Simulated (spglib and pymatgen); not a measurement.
## CaH$_{4}$N$_{2}$: a form to analyse

```cif
data_H16Ca4N8
_chemical_formula_sum 'Ca4 H16 N8'
_space_group_name_H-M_alt 'P21/c'
_space_group_IT_number 14
_space_group_name_Hall '-P 2ybc'
_cell_length_a 6.34317
_cell_length_b 7.23374
_cell_length_c 6.28343
_cell_angle_alpha 90.000
_cell_angle_beta 110.147
_cell_angle_gamma 90.000
loop_
_space_group_symop_operation_xyz
  'x, y, z'
  '-x, -y, -z'
  '-x, y+1/2, -z+1/2'
  'x, -y+1/2, z+1/2'
loop_
_atom_site_label
_atom_site_type_symbol
_atom_site_symmetry_multiplicity
_atom_site_Wyckoff_symbol
_atom_site_fract_x
_atom_site_fract_y
_atom_site_fract_z
_atom_site_occupancy
Ca1 Ca 4 e 0.75027 0.37713 0.00245 1
H1 H 4 e 0.06871 0.52984 0.38563 1
H2 H 4 e 0.11247 0.18515 0.24453 1
H3 H 4 e 0.37175 0.26470 0.16030 1
H4 H 4 e 0.46560 0.41313 0.36075 1
N1 N 4 e 0.02533 0.61571 0.24770 1
N2 N 4 e 0.49747 0.35971 0.22421 1
```

Q: Compute the powder pattern for neutron radiation (λ = 1.5401 Å).

A: Simulated powder pattern, neutron, λ = 1.5401 Å (kinematic, ideal powder, no thermal factors, coherent scattering alone; the 30 strongest lines at most, above 1 %, up to 2θ = 90°):

```tsv
2θ (°)	d (Å)	I/Imax (%)	hkl
19.28	4.598	88	(110)
19.39	4.572	85	(011)
30.11	2.965	25	(-1 2 1)
34.62	2.588	51	(-2 0 2)
35.06	2.557	100	(121)
47.19	1.924	54	(-3 1 2)
47.44	1.914	51	(-2 1 3)+(310)
49.91	1.825	84	(-3 2 1)
50.29	1.812	90	(-1 2 3)
50.40	1.808	61	(040)
50.44	1.807	59	(202)
54.57	1.680	27	(132)
59.27	1.557	32	(-3 2 3)
59.70	1.547	19	(321)
59.76	1.546	20	(240)
59.93	1.542	23	(042)
60.04	1.539	23	(123)
62.30	1.489	46	(400)
62.59	1.482	91	(-2 4 2)
62.95	1.475	46	(004)
73.04	1.294	31	(-4 0 4)
74.08	1.278	22	(242)
81.34	1.182	28	(160)
81.96	1.174	29	(-1 6 1)
83.37	1.158	51	(-5 2 3)
83.96	1.151	48	(-3 2 5)
84.13	1.149	21	(440)
84.65	1.144	49	(161)
84.70	1.143	46	(323)
84.72	1.143	27	(044)
```

Coordinates from mp-644307 of the Materials Project (computed, not measured). Worked out with spglib and pymatgen to 0.01 Å.
